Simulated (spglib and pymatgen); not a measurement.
## ErGa6: one structure

```yaml
crystal:
  lattice:
    - [5.89159, 0.00000, 0.00000]
    - [0.00000, 5.89159, 0.00000]
    - [0.00000, 0.00000, 7.46719]
  atoms:
    - { symbol: Er, position: [0.00000, 0.50000, 0.00000] }
    - { symbol: Er, position: [0.50000, 0.00000, 0.00000] }
    - { symbol: Ga, position: [0.00000, 0.00000, 0.16143] }
    - { symbol: Ga, position: [0.00000, 0.00000, 0.83857] }
    - { symbol: Ga, position: [0.50000, 0.50000, 0.83857] }
    - { symbol: Ga, position: [0.50000, 0.50000, 0.16143] }
    - { symbol: Ga, position: [0.32181, 0.17819, 0.35157] }
    - { symbol: Ga, position: [0.82181, 0.32181, 0.35157] }
    - { symbol: Ga, position: [0.67819, 0.82181, 0.35157] }
    - { symbol: Ga, position: [0.17819, 0.67819, 0.35157] }
    - { symbol: Ga, position: [0.32181, 0.82181, 0.64843] }
    - { symbol: Ga, position: [0.82181, 0.67819, 0.64843] }
    - { symbol: Ga, position: [0.67819, 0.17819, 0.64843] }
    - { symbol: Ga, position: [0.17819, 0.32181, 0.64843] }
```

**Question.** Give it as an XYZ file.

**Answer.** 
```xyz
14
Lattice="5.8916 0.0000 0.0000 0.0000 5.8916 0.0000 0.0000 0.0000 7.4672" Properties=species:S:1:pos:R:3 pbc="T T T"
Er     0.0000     2.9458     0.0000
Er     2.9458     0.0000     0.0000
Ga     0.0000     0.0000     1.2054
Ga     0.0000     0.0000     6.2618
Ga     2.9458     2.9458     6.2618
Ga     2.9458     2.9458     1.2054
Ga     1.8960     1.0498     2.6252
Ga     4.8418     1.8960     2.6252
Ga     3.9956     4.8418     2.6252
Ga     1.0498     3.9956     2.6252
Ga     1.8960     4.8418     4.8420
Ga     4.8418     3.9956     4.8420
Ga     3.9956     1.0498     4.8420
Ga     1.0498     1.8960     4.8420
```

Structure: Materials Project mp-1103883, relaxed with DFT. By spglib and pymatgen, symprec 0.01 Å.
